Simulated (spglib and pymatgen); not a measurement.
Space group P4/mmm (No. 123); a = b = 4.0286 Å, c = 6.4418 Å, α = β = γ = 90.00°

```csv
atom,site,symmetry,x,y,z
Ti,1a,4/mmm,0.0000,0.0000,0.0000
Ga,4i,2mm.,0.0000,0.5000,0.2980
Ga,1c,4/mmm,0.5000,0.5000,0.0000
Co,1b,4/mmm,0.0000,0.0000,0.5000
```

All Ga atoms are moved by 0.15 Å along [110], the rest is kept.

**Question.** Give the symmetry of the changed crystal and its independent sites.

**Answer.** Orthorhombic, point group mm2 (order 4, from 16), Pearson symbol oS14. Geometry alone; nothing is said of energy. Sites in one of the equivalent settings:

Space group Amm2 (No. 38); a = 6.442 Å, b = c = 5.697 Å, α = β = γ = 90.00°

```csv
atom,site,symmetry,x,y,z
Ti,2a,mm2,0.0000,0.0000,0.0000
Ga,8f,1,0.2980,0.2500,0.2763
Ga,2a,mm2,0.0000,0.0000,0.5263
Co,2b,mm2,0.5000,0.5000,0.5000
```

Structure: Materials Project mp-1025229, relaxed with DFT. By spglib and pymatgen, symprec 0.01 Å.
